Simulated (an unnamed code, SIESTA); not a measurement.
**One structure in several programs: Nb3Au (P1, 4 atoms in the cell)**

Self-consistent single point.

```
Nb3Au
1.0
    1.73914    -2.20603     0.00000
    1.73914     2.20603     0.00000
    0.00000     0.00000     9.35246
Nb Au
3 1
Direct
  0.47340   0.54183   0.74705
  0.51012   0.49404   0.24618
  0.99727   0.02092   0.51328
  0.01921   0.94321   0.99349
```

Shared settings, as the unnamed code writes them: kpoints.mp_grid.grid = 7 7 2; magnetization.spin_orbit = true; scf.occupations.method = gaussian; scf.occupations.width = 0.2 eV. Potentials and cutoffs stand in the table.

| code | model | pressure (GPa) | largest force (eV/Å) | cutoff |
|---|---|---|---|---|
| SIESTA | GGA PBEsol with spin-orbit coupling, numerical atomic orbitals DZP, PseudoDojo PBEsol fully relativistic norm-conserving potentials (rewritten from UPF to PSML) | – | 1.516 | grid 350 Ry |
| unnamed code | PBEsol with spin-orbit coupling, PAW files made with PBE | -6.01 | 1.392 | default |

Size of the force on each atom (eV/Å): Sizes of forces hide their directions.

```
code      Nb1    Nb2    Nb3    Au4
------  -----  -----  -----  -----
SIESTA  1.189  0.180  1.516  0.571
unnamed  0.946  0.291  1.392  0.470
```

A dash marks a value that a program does not give, or that is left out as unsure.

The spread over the programs that give each value: largest force within 0.124 eV/Å.

SIESTA uses small atom-centred bases, whose incompleteness enters pressures, forces and empty levels differently from a plane-wave cutoff.

The shared mesh is coarse (it stands for a supercell whose shortest vector is 19 Å), so the values are not converged in it.

The starting cell comes from a database of computed structures (which also holds hypothetical and non-ambient phases and stackings), without a prior relaxation at this level. Its atoms were displaced at random from the sites of space group no. 65.

Keys are those of the unnamed code.
